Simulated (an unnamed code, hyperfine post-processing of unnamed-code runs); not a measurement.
# Reading the 7Li spectrum of LiNi3O3F

Calculated values: DFT, PBEsol+U, plane-wave PAW, default files (PAW set soft_2), collinear spin, scalar-relativistic (unnamed code), contact and point-dipole shifts scaled to 320 K with Θ = 0 K (a pure Curie law); spin-only moments, above the ordering temperature.

```xyz
8
Lattice="2.9624 0.0000 0.0000 0.0000 2.9624 0.0000 0.0000 0.0000 8.5239" Properties=species:S:1:pos:R:3 pbc="T T T"
Ni    1.4812    1.4812    2.0869
Ni    0.0000    0.0000    0.0000
Ni    1.4812    1.4812    6.4370
F     1.4812    1.4812    4.2619
O     0.0000    0.0000    2.1211
O     1.4812    1.4812    0.0000
O     0.0000    0.0000    6.4028
Li    0.0000    0.0000    4.2619
```

7Li MAS at 9.4 T (155.6 MHz), 60 kHz, 320 K; contact and dipolar shift alone, no orbital or quadrupolar part; lines under 1.5 % of the strongest are left out. Lines of the NMR spectrum (strongest = 100):

```
position (ppm)  intensity
        -879.2        3.0
        -493.5         24
        -107.8        100
         277.9         66
         663.7         30
        1049.4         39
        1435.1         11
        1820.8        3.5
```

**Question.** Which lines are isotropic ones rather than spinning sidebands, and which Li atoms give them?

Sidebands are spaced by 386 ppm (the spinning rate over the resonance of 155.6 MHz). An isotropic line need not be the tallest: it is the area-weighted centre of its own family of sidebands, and the one that stays put when the rate is changed. Isotropic shifts: 278 ppm for atom 8 (10 Ni through links of 90° (16) and 180° (2)), reduced anisotropy 1258 ppm.

Measured cost of this study's runs, whether or not they are used above (unnamed code, LiNi3O3F, 8 atoms, cutoff 420 eV), all on 4 threads of Arm Neoverse V2, shared host:

| run | level | k-mesh | runs | wall time |
| --- | --- | --- | --- | --- |
| relaxation of atoms and fields at the nuclei | PBEsol+U, spin-polarised | 6×6×2 | 1 | 8.8 s |
| SCF and fields at the nuclei | PBEsol+U, spin-polarised | 7×7×3 | 4 | 5.4 to 8.9 s each |
| SCF and fields at the nuclei | PBEsol, spin-polarised | 7×7×3 | 1 | 24 s |
| SCF and fields at the nuclei (altered settings) | RPBE+U, spin-polarised | 7×7×3 | 1 | 6 s |

[Logs are printed without paths, hosts, clocks, repeated set-up lines and the standing remarks that a program may print on its own settings, such as how far it seeks lower states.]

[Hosts, paths, dates, database ids (printed as entryN), source tags and the programs' standing remarks are cut or masked in the printed files.]
